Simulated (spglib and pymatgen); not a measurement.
Er2Ga8Co: tetragonal, a = 4.1704 Å, b = 4.1704 Å, c = 10.9669 Å, α = 90.00°, β = 90.00°, γ = 90.00°.

### Question
Compute d for (3 -2 3) and (032) and their interplanar angle.

### Answer
d(3 -2 3) = 1.103 Å, d(032) = 1.348 Å, angle between normals 116.0°; both lie in the zone [-13 -6 9].

### Question
Give the spacings of the planes (-2 2 1) and (-1 3 -2) and the angle between them.

### Answer
d(-2 2 1) = 1.461 Å, d(-1 3 -2) = 1.282 Å, angle between normals 33.8°; both lie in the zone [-7 -5 -4].

### Question
Give the spacings of the planes (0 -1 1) and (3 1 -2) and the angle between them.

### Answer
d(0 -1 1) = 3.898 Å, d(3 1 -2) = 1.282 Å, angle between normals 111.7°; both lie in the zone [133].

The structure is the DFT-relaxed one (GGA, GGA+U or r2SCAN) of Materials Project entry mp-985468. By spglib and pymatgen, symprec 0.01 Å.
